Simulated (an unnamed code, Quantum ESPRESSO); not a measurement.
# Al2SeTe, 1 layer: biaxial strain by an ASE script, part 2 of 2

Aim: band edges, gap and stiffness of Al2SeTe, 1 layer under biaxial strain.

Quantum ESPRESSO 7.5; plane-wave DFT, PBE, GBRV ultrasoft pseudopotentials; geometry by the unnamed code with PAW datasets.

So far: The starting structure; Geometry from the unnamed code.

## (3) The script

Under ESM bc1 levels count from the vacuum, or from the mean of the two vacuum levels where the sheet has a dipole, so band edges at unlike strains can be compared.

Level of this step: plane-wave DFT, PBE, GBRV ultrasoft pseudopotentials (Quantum ESPRESSO 7.5).

File run.py:

```python
import json
import numpy as np
from ase import Atoms
from ase.calculators.espresso import Espresso, EspressoProfile

profile = EspressoProfile(command='mpirun -n 2 pw.x -nk 2', pseudo_dir='../pseudo')
pseudopotentials = {'Al': 'al_pbe_v1.uspp.F.UPF', 'Se': 'se_pbe_v1.uspp.F.UPF', 'Te': 'te_pbe_v1.uspp.F.UPF'}
system = {'ecutwfc': 40, 'ecutrho': 200, 'occupations': 'smearing', 'smearing': 'fd', 'degauss': 0.002}


def calculator(name, kpts, **extra):
    data = dict(control=dict(tprnfor=True, verbosity='high', disk_io='none'),
                system=system | extra,
                electrons=dict(conv_thr=1e-09, mixing_beta=0.4, mixing_mode='plain',
                               electron_maxstep=100))
    return Espresso(profile=profile, directory=name, pseudopotentials=pseudopotentials, kpts=kpts, input_data=data)


def centre(atoms):
    z = atoms.positions[:, 2]
    atoms.positions[:, 2] -= (z.max() + z.min()) / 2  # ESM wants the slab about z = 0
    return atoms

sheet = Atoms(
    ['Te', 'Al', 'Al', 'Se'],
    scaled_positions=[
        [0.3333333333, 0.6666666667, 0.3737553245],
        [0.0000000000, 0.0000000000, 0.4430088615],
        [0.0000000000, 0.0000000000, 0.5746481736],
        [0.3333333333, 0.6666666667, 0.6300623105]],
    cell=[
        [3.949074250316, 0.000000000000, 0.000000000000],
        [-1.974537125158, 3.419998622205, 0.000000000000],
        [0.000000000000, 0.000000000000, 19.585516480000]],
    pbc=True)

rows = []
for strain in [-0.03, -0.015, 0.0, 0.015, 0.03]:
    atoms = sheet.copy()
    atoms.set_cell(sheet.cell.array * [[1 + strain], [1 + strain], [1]], scale_atoms=True)
    atoms = centre(atoms)
    atoms.calc = calculator(f's{strain:+.3f}', (12, 12, 1), assume_isolated='esm', esm_bc='bc1', nbnd=13)
    energy = atoms.get_potential_energy()
    levels = np.array([atoms.calc.get_eigenvalues(kpt=i) for i in range(len(atoms.calc.get_ibz_k_points()))])
    top, bottom = levels[:, 8].max(), levels[:, 9].min()
    direct = (levels[:, 9] - levels[:, 8]).min()
    rows.append([strain, energy, top, bottom, direct])
    print(f'strain {strain:+.3f}: E = {energy:.5f} eV, valence top {top:.3f}, conduction bottom {bottom:.3f}, '
          f'gap {bottom - top:.3f}, least direct gap {direct:.3f} eV')

x, energy, top, bottom, direct = np.array(rows).T
area = np.linalg.norm(np.cross(*sheet.cell[:2]))
stiffness = np.polyfit(x, energy, 2)[0] / area * 16.0218  # C11 + C12, heights clamped
print(f'valence and conduction edges move by {np.polyfit(x, top, 1)[0]:.2f} and {np.polyfit(x, bottom, 1)[0]:.2f} eV per unit biaxial strain')
print(f'C11 + C12 with clamped heights: {stiffness:.1f} N/m')
json.dump(dict(rows=rows, stiffness=stiffness), open('result.json', 'w'))
```

Run with:

```
> OMP_NUM_THREADS=1 python run.py
```

Output:

```text
strain -0.030: E = -1138.29093 eV, valence top -5.082, conduction bottom -3.616, gap 1.465, least direct gap 2.004 eV
strain -0.015: E = -1138.35792 eV, valence top -5.246, conduction bottom -3.656, gap 1.590, least direct gap 1.942 eV
strain +0.000: E = -1138.37906 eV, valence top -5.396, conduction bottom -3.694, gap 1.702, least direct gap 1.883 eV
strain +0.015: E = -1138.35957 eV, valence top -5.532, conduction bottom -3.731, gap 1.802, least direct gap 1.827 eV
strain +0.030: E = -1138.30410 eV, valence top -5.593, conduction bottom -3.883, gap 1.709, least direct gap 1.773 eV
valence and conduction edges move by -8.72 and -4.05 eV per unit biaxial strain
C11 + C12 with clamped heights: 107.5 N/m
```

The input that ASE wrote for the first run, and its log:

```
&CONTROL
   verbosity        = 'high'
   tprnfor          = .true.
   disk_io          = 'none'
   pseudo_dir       = '../pseudo'
/
&SYSTEM
   nbnd             = 13
   ecutwfc          = 40
   ecutrho          = 200
   occupations      = 'smearing'
   degauss          = 0.002
   smearing         = 'fd'
   assume_isolated  = 'esm'
   esm_bc           = 'bc1'
   ntyp             = 3
   nat              = 4
   ibrav            = 0
/
&ELECTRONS
   electron_maxstep = 100
   conv_thr         = 1e-09
   mixing_mode      = 'plain'
   mixing_beta      = 0.4
/
&IONS
/
&CELL
/
&FCP
/
&RISM
/
ATOMIC_SPECIES
Te 127.6 te_pbe_v1.uspp.F.UPF
Al 26.9815385 al_pbe_v1.uspp.F.UPF
Se 78.971 se_pbe_v1.uspp.F.UPF

K_POINTS automatic
12 12 1  0 0 0

CELL_PARAMETERS angstrom
3.83060202280652 0.00000000000000 0.00000000000000
-1.91530101140326 3.31739866353885 0.00000000000000
0.00000000000000 0.00000000000000 19.58551648000000

ATOMIC_POSITIONS angstrom
Te -0.0000000002 2.2115991091 -2.5099523491  
Al 0.0000000000 0.0000000000 -1.1535860589  
Al 0.0000000000 0.0000000000 1.4246378576  
Se -0.0000000002 2.2115991091 2.5099523491
```

```text
Program PWSCF v.7.5 starts
[citation notice left out]

     Parallel version (MPI & OpenMP), running on       2 processor cores
     Number of MPI processes:                 2
     Threads/MPI process:                     1

     MPI processes distributed on     1 nodes
[... 1 line left out ...]

Warning: card &CELL ignored
Warning: card &FCP ignored
Warning: card &RISM ignored

     Current dimensions of program PWSCF are:
     Max number of different atomic species (ntypx) = 10
     Max number of k-points (npk) =  40000
     Max angular momentum in pseudopotentials (lmaxx) =  4
     Message from routine setup:
     using ibrav=0 with symmetry is DISCOURAGED, use correct ibrav instead

     K-points division:     npool     =       2
     Subspace diagonalization in iterative solution of the eigenvalue problem:
     a serial algorithm will be used

     G-vector sticks info
     --------------------
     sticks:   dense  smooth     PW     G-vecs:    dense   smooth      PW
     Sum         733     583    163                80183    57455    9255

     Using Slab Decomposition

     bravais-lattice index     =            0
     lattice parameter (alat)  =       7.2388  a.u.
     unit-cell volume          =    1679.5631 (a.u.)^3
     number of atoms/cell      =            4
     number of atomic types    =            3
     number of electrons       =        18.00
     number of Kohn-Sham states=           13
     kinetic-energy cutoff     =      40.0000  Ry
     charge density cutoff     =     200.0000  Ry
     scf convergence threshold =      1.0E-09
     mixing beta               =       0.4000
     number of iterations used =            8  plain     mixing
     Exchange-correlation= SLA  PW   PBE  PBE
                           (   1   4   3   4   0   0   0)

     Effective Screening Medium Method
     =================================
     Boundary Conditions: Vacuum-Slab-Vacuum
     total charge in unit cell        =   0.0000
     grid points for fit at edges     =        4

[... 10 lines left out ...]
     PseudoPot. # 1 for Te read from file:
     ../pseudo/te_pbe_v1.uspp.F.UPF
     Pseudo is Ultrasoft + core correction, Zval =  6.0
     Generated by new atomic code, or converted to UPF format
     Using radial grid of  891 points,  5 beta functions with:
                l(1) =   0
                l(2) =   0
                l(3) =   1
                l(4) =   1
                l(5) =   2
     Q(r) pseudized with  6 coefficients,  rinner =    1.800   1.800   1.800
                                                       1.800   1.800

     PseudoPot. # 2 for Al read from file:
     ../pseudo/al_pbe_v1.uspp.F.UPF
     Pseudo is Ultrasoft + core correction, Zval =  3.0
     Generated by new atomic code, or converted to UPF format
     Using radial grid of  893 points,  3 beta functions with:
                l(1) =   0
                l(2) =   1
                l(3) =   2
[... 732 lines left out ...]
     estimated scf accuracy    <          2.7E-10 Ry
     smearing contrib. (-TS)   =      -0.00000000 Ry
     internal energy E=F+TS    =     -83.66284764 Ry

     The total energy is F=E-TS. E is the sum of the following terms:
     one-electron contribution =     447.77293656 Ry
     hartree contribution      =    -222.56746782 Ry
     xc contribution           =     -52.73788342 Ry
     ewald contribution        =    -256.13043296 Ry

     convergence has been achieved in  29 iterations

     negative rho (up, down):  2.418E-04 0.000E+00

     Forces acting on atoms (cartesian axes, Ry/au):

     atom    1 type  1   force =     0.00000000    0.00000000   -0.01903017
     atom    2 type  2   force =     0.00000000    0.00000000    0.01878764
     atom    3 type  2   force =     0.00000000    0.00000000   -0.01553163
     atom    4 type  3   force =     0.00000000    0.00000000    0.01577155
     The non-local contrib.  to forces
     atom    1 type  1   force =     0.00000000   -0.00000000   -0.03181057
     atom    2 type  2   force =     0.00000000    0.00000000   -0.06266007
     atom    3 type  2   force =     0.00000000   -0.00000000    0.13351831
     atom    4 type  3   force =     0.00000000   -0.00000000   -0.27717588
     The ionic contribution  to forces
     atom    1 type  1   force =     0.00000000   -0.00000000  -19.03052968
     atom    2 type  2   force =    -0.00000000    0.00000000   -3.49849685
     atom    3 type  2   force =    -0.00000000    0.00000000    3.97486391
     atom    4 type  3   force =     0.00000000   -0.00000000   18.55416262
     The local contribution  to forces
     atom    1 type  1   force =     0.00000000   -0.00000000   19.06269743
     atom    2 type  2   force =     0.00000000   -0.00000000    3.57507909
     atom    3 type  2   force =     0.00000000   -0.00000000   -4.11188804
     atom    4 type  3   force =     0.00000000   -0.00000000  -18.29076316
     The core correction contribution to forces
     atom    1 type  1   force =    -0.00000000    0.00000000   -0.01935250
     atom    2 type  2   force =     0.00000000   -0.00000000    0.00487264
     atom    3 type  2   force =     0.00000000   -0.00000000   -0.01202554
     atom    4 type  3   force =    -0.00000000    0.00000000    0.02954938
     The Hubbard contrib.    to forces
     atom    1 type  1   force =     0.00000000    0.00000000    0.00000000
     atom    2 type  2   force =     0.00000000    0.00000000    0.00000000
     atom    3 type  2   force =     0.00000000    0.00000000    0.00000000
     atom    4 type  3   force =     0.00000000    0.00000000    0.00000000
     The SCF correction term to forces
     atom    1 type  1   force =    -0.00000000   -0.00000000   -0.00003485
     atom    2 type  2   force =     0.00000000    0.00000000   -0.00000717
     atom    3 type  2   force =     0.00000000    0.00000000   -0.00000027
     atom    4 type  3   force =    -0.00000000   -0.00000000   -0.00000141

     Total force =     0.034714     Total SCF correction =     0.000036
     Message from routine punch:
     Nothing written, as per user request (disk_io='none')

[... 1 line left out ...]

[... 1 line left out ...]

[... 1 line left out ...]

[... 3 lines left out ...]

[... 1 line left out ...]

[... 2 lines left out ...]

[... 1 line left out ...]

[... 1 line left out ...]

=------------------------------------------------------------------------------=
   JOB DONE.
=------------------------------------------------------------------------------=
```

Numbers from this step:

| Item | Value |
| --- | --- |
| biaxial stiffness | 107.5 N/m |

The band edge from the vacuum level by biaxial strain:

| biaxial strain (%) | valence top (eV) | conduction bottom (eV) |
| --- | --- | --- |
| -3.00 | -5.08 | -3.62 |
| -1.50 | -5.25 | -3.66 |
| 0.00 | -5.40 | -3.69 |
| 1.50 | -5.53 | -3.73 |
| 3.00 | -5.59 | -3.88 |

Table of gap by biaxial strain:

| biaxial strain (%) | on the mesh (eV) | least direct (eV) |
| --- | --- | --- |
| -3.00 | 1.47 | 2.00 |
| -1.50 | 1.59 | 1.94 |
| 0.00 | 1.70 | 1.88 |
| 1.50 | 1.80 | 1.83 |
| 3.00 | 1.71 | 1.77 |

Energy over the lowest against biaxial strain:

| biaxial strain (%) | energy over the lowest (meV) |
| --- | --- |
| -3.00 | 88.1 |
| -1.50 | 21.1 |
| 0.00 | 0 |
| 1.50 | 19.5 |
| 3.00 | 75.0 |

## (4) The script: RPBE, GBRV ultrasoft

Level of this step: plane-wave DFT, RPBE, GBRV ultrasoft pseudopotentials made under PBE (Quantum ESPRESSO 7.5). input_dft overrides the functional of the files.

run.py, as its differences from the input of step 3:

```diff
@@ -7,3 +7,3 @@
 pseudopotentials = {'Al': 'al_pbe_v1.uspp.F.UPF', 'Se': 'se_pbe_v1.uspp.F.UPF', 'Te': 'te_pbe_v1.uspp.F.UPF'}
-system = {'ecutwfc': 40, 'ecutrho': 200, 'occupations': 'smearing', 'smearing': 'fd', 'degauss': 0.002}
+system = {'ecutwfc': 40, 'ecutrho': 200, 'input_dft': 'rpbe', 'occupations': 'smearing', 'smearing': 'fd', 'degauss': 0.002}
```

Run with:

```
> OMP_NUM_THREADS=1 python run.py
```

Output:

```text
strain -0.030: E = -1140.17692 eV, valence top -5.006, conduction bottom -3.476, gap 1.530, least direct gap 2.099 eV
strain -0.015: E = -1140.26933 eV, valence top -5.172, conduction bottom -3.512, gap 1.660, least direct gap 2.036 eV
strain +0.000: E = -1140.31519 eV, valence top -5.324, conduction bottom -3.546, gap 1.777, least direct gap 1.975 eV
strain +0.015: E = -1140.31969 eV, valence top -5.461, conduction bottom -3.580, gap 1.881, least direct gap 1.917 eV
strain +0.030: E = -1140.28748 eV, valence top -5.520, conduction bottom -3.726, gap 1.794, least direct gap 1.860 eV
valence and conduction edges move by -8.77 and -3.78 eV per unit biaxial strain
C11 + C12 with clamped heights: 109.4 N/m
```

Numbers from this step:

- biaxial stiffness: 109.4 N/m

Band edge from the vacuum level against biaxial strain:

| biaxial strain (%) | valence top (eV) | conduction bottom (eV) |
| --- | --- | --- |
| -3.00 | -5.01 | -3.48 |
| -1.50 | -5.17 | -3.51 |
| 0.00 | -5.32 | -3.55 |
| 1.50 | -5.46 | -3.58 |
| 3.00 | -5.52 | -3.73 |

The gap by biaxial strain:

| biaxial strain (%) | on the mesh (eV) | least direct (eV) |
| --- | --- | --- |
| -3.00 | 1.53 | 2.10 |
| -1.50 | 1.66 | 2.04 |
| 0.00 | 1.78 | 1.98 |
| 1.50 | 1.88 | 1.92 |
| 3.00 | 1.79 | 1.86 |

Table of energy over the lowest by biaxial strain:

| biaxial strain (%) | energy over the lowest (meV) |
| --- | --- |
| -3.00 | 143 |
| -1.50 | 50.4 |
| 0.00 | 4.51 |
| 1.50 | 0 |
| 3.00 | 32.2 |

## (5) By hand

Under equal strain ε in the plane, E = A (C11 + C12) ε². From the points at ±1.5 %: d²E/dε² = (21.14 + 19.49 − 2 × 0.00) meV / 0.015² = 181 eV, and 181/(2 × 13.506 Å²) × 16.02 = 107 N/m.

## (6) Summary of results

```json
{
  "C11 + C12, heights clamped, PBE, GBRV ultrasoft": "108 N/m",
  "gap on the mesh at zero strain, PBE, GBRV ultrasoft": "1.70 eV",
  "valence top below the mean of the two vacuum levels at zero strain, PBE, GBRV ultrasoft": "5.40 eV",
  "C11 + C12, heights clamped, RPBE, GBRV ultrasoft (made under PBE)": "109 N/m",
  "gap on the mesh at zero strain, RPBE, GBRV ultrasoft (made under PBE)": "1.78 eV",
  "valence top below the mean of the two vacuum levels at zero strain, RPBE, GBRV ultrasoft (made under PBE)": "5.32 eV"
}
```

The sheet's biaxial stiffness comes to 108 N/m and its gap at zero strain to 1.70 eV (PBE, GBRV ultrasoft). From −3 % to +3 % the gap on the mesh goes from 1.47 to 1.71 eV, through a peak of 1.80 eV; it is indirect at every strain. The valence top and conduction bottom bend along the series, so the script's straight-line slope describes them poorly. Heights are clamped under strain, which makes a sheet with several atomic planes too stiff. Zero strain is the PBE cell; under RPBE the energy is lowest near +1.0 %, so its stiffness is taken away from its own minimum. Semilocal gaps are too small. The sheet carries a dipole, so the two faces have unlike vacuum levels and the zero lies between them. Spin-orbit coupling is left out; depending on the atoms that carry the levels of interest, it can split and shift them by tens to hundreds of meV.

[Logs are printed without paths, hosts, clocks, repeated set-up lines and the standing remarks that a program may print on its own settings, such as how far it seeks lower states.]

[Hosts, paths, dates, database ids (printed as entryN), source tags and the programs' standing remarks are cut or masked in the printed files.]

[Maps of the electrostatic potential energy from the unnamed code leave out the sawtooth potential of an applied field or a dipole correction, so their vacuum need not be flat; planar profiles and work functions include it.]
